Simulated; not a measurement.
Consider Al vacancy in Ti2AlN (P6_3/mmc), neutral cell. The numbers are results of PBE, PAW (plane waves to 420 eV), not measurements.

Settings: 72 host sites, the relaxed PBE lattice, a 2×2×1 k-point mesh through Γ, smearing 0.10 eV, spin-restricted, no image-charge correction. Energies are static. Forms of the defect that were not tried may lie lower.

Barriers: single points on a 3×3×2 k-point mesh shifted by half a step along c at the bands' geometries.

Relaxed starting cell (atoms counted from 1):

```yaml
crystal:
  lattice:
    - [8.98293, 0.00000, 0.00000]
    - [-4.49146, 7.77944, 0.00000]
    - [0.00000, 0.00000, 13.64402]
  atoms:
    - { symbol: Ti, position: [0.11048, 0.22209, 0.08454] }
    - { symbol: Ti, position: [0.11031, 0.55515, 0.08495] }
    - { symbol: Ti, position: [0.11032, 0.88886, 0.08495] }
    - { symbol: Ti, position: [0.44370, 0.22223, 0.08495] }
    - { symbol: Ti, position: [0.44370, 0.55517, 0.08495] }
    - { symbol: Ti, position: [0.44381, 0.88875, 0.08430] }
    - { symbol: Ti, position: [0.77739, 0.22224, 0.08495] }
    - { symbol: Ti, position: [0.77714, 0.55542, 0.08491] }
    - { symbol: Ti, position: [0.77741, 0.88886, 0.08495] }
    - { symbol: Ti, position: [0.22205, 0.11049, 0.91563] }
    - { symbol: Ti, position: [0.22206, 0.44526, 0.91564] }
    - { symbol: Ti, position: [0.22155, 0.77762, 0.91504] }
    - { symbol: Ti, position: [0.55493, 0.11100, 0.91504] }
    - { symbol: Ti, position: [0.55464, 0.44416, 0.91551] }
    - { symbol: Ti, position: [0.55493, 0.77762, 0.91504] }
    - { symbol: Ti, position: [0.88729, 0.11049, 0.91564] }
    - { symbol: Ti, position: [0.88838, 0.44418, 0.91551] }
    - { symbol: Ti, position: [0.88838, 0.77790, 0.91552] }
    - { symbol: Ti, position: [0.22206, 0.11051, 0.58537] }
    - { symbol: Ti, position: [0.22208, 0.44527, 0.58536] }
    - { symbol: Ti, position: [0.22156, 0.77763, 0.58596] }
    - { symbol: Ti, position: [0.55495, 0.11101, 0.58595] }
    - { symbol: Ti, position: [0.55465, 0.44418, 0.58549] }
    - { symbol: Ti, position: [0.55495, 0.77764, 0.58596] }
    - { symbol: Ti, position: [0.88732, 0.11052, 0.58538] }
    - { symbol: Ti, position: [0.88839, 0.44419, 0.58549] }
    - { symbol: Ti, position: [0.88839, 0.77791, 0.58549] }
    - { symbol: Ti, position: [0.11049, 0.22209, 0.41646] }
    - { symbol: Ti, position: [0.11033, 0.55517, 0.41604] }
    - { symbol: Ti, position: [0.11034, 0.88886, 0.41605] }
    - { symbol: Ti, position: [0.44371, 0.22224, 0.41605] }
    - { symbol: Ti, position: [0.44372, 0.55518, 0.41604] }
    - { symbol: Ti, position: [0.44382, 0.88875, 0.41669] }
    - { symbol: Ti, position: [0.77740, 0.22224, 0.41605] }
    - { symbol: Ti, position: [0.77714, 0.55542, 0.41609] }
    - { symbol: Ti, position: [0.77741, 0.88887, 0.41605] }
    - { symbol: Al, position: [0.10983, 0.55061, 0.75049] }
    - { symbol: Al, position: [0.10983, 0.89289, 0.75050] }
    - { symbol: Al, position: [0.43962, 0.22269, 0.75050] }
    - { symbol: Al, position: [0.43951, 0.55053, 0.75050] }
    - { symbol: Al, position: [0.44380, 0.88875, 0.75050] }
    - { symbol: Al, position: [0.78194, 0.22271, 0.75051] }
    - { symbol: Al, position: [0.77716, 0.55544, 0.75050] }
    - { symbol: Al, position: [0.78198, 0.89299, 0.75051] }
    - { symbol: Al, position: [0.22165, 0.11091, 0.25050] }
    - { symbol: Al, position: [0.22163, 0.44443, 0.25050] }
    - { symbol: Al, position: [0.22190, 0.77778, 0.25050] }
    - { symbol: Al, position: [0.55477, 0.11068, 0.25050] }
    - { symbol: Al, position: [0.55487, 0.44428, 0.25050] }
    - { symbol: Al, position: [0.55478, 0.77780, 0.25050] }
    - { symbol: Al, position: [0.88816, 0.11092, 0.25050] }
    - { symbol: Al, position: [0.88827, 0.44428, 0.25050] }
    - { symbol: Al, position: [0.88828, 0.77770, 0.25050] }
    - { symbol: N, position: [0.99929, 0.99971, 0.99977] }
    - { symbol: N, position: [0.99928, 0.33327, 0.99976] }
    - { symbol: N, position: [0.99954, 0.66661, 0.00006] }
    - { symbol: N, position: [0.33190, 0.00065, 0.99910] }
    - { symbol: N, position: [0.33285, 0.33327, 0.99977] }
    - { symbol: N, position: [0.33190, 0.66494, 0.99910] }
    - { symbol: N, position: [0.66762, 0.00065, 0.99910] }
    - { symbol: N, position: [0.66594, 0.33303, 0.00006] }
    - { symbol: N, position: [0.66594, 0.66661, 0.00006] }
    - { symbol: N, position: [0.99930, 0.99972, 0.50123] }
    - { symbol: N, position: [0.99929, 0.33328, 0.50122] }
    - { symbol: N, position: [0.99954, 0.66663, 0.50094] }
    - { symbol: N, position: [0.33191, 0.00066, 0.50190] }
    - { symbol: N, position: [0.33286, 0.33329, 0.50122] }
    - { symbol: N, position: [0.33191, 0.66495, 0.50190] }
    - { symbol: N, position: [0.66763, 0.00067, 0.50190] }
    - { symbol: N, position: [0.66595, 0.33303, 0.50094] }
    - { symbol: N, position: [0.66595, 0.66663, 0.50094] }
```

End state 1 differs by these moves (Å; atoms that move under 0.08 Å are left out):

| atom | element | Δx | Δy | Δz |
|---|---|---|---|---|
| 39 | Al | -2.91 | 0.00 | 0.00 |
| 42 | Al | -0.08 | 0.00 | 0.00 |

Task: Estimate the forward and backward barriers to end state 1 that PBE, PAW returns for this input.

Result: forward 0.70 eV, backward 0.70 eV; at the saddle point atom 39 has neighbours Al at 2.56, Al at 2.82; 2 Ti at 2.64, 4 Ti at 3.02 Å. The saddle point's order was not checked, and it lies on a symmetry element of the cell, where a band can be held.
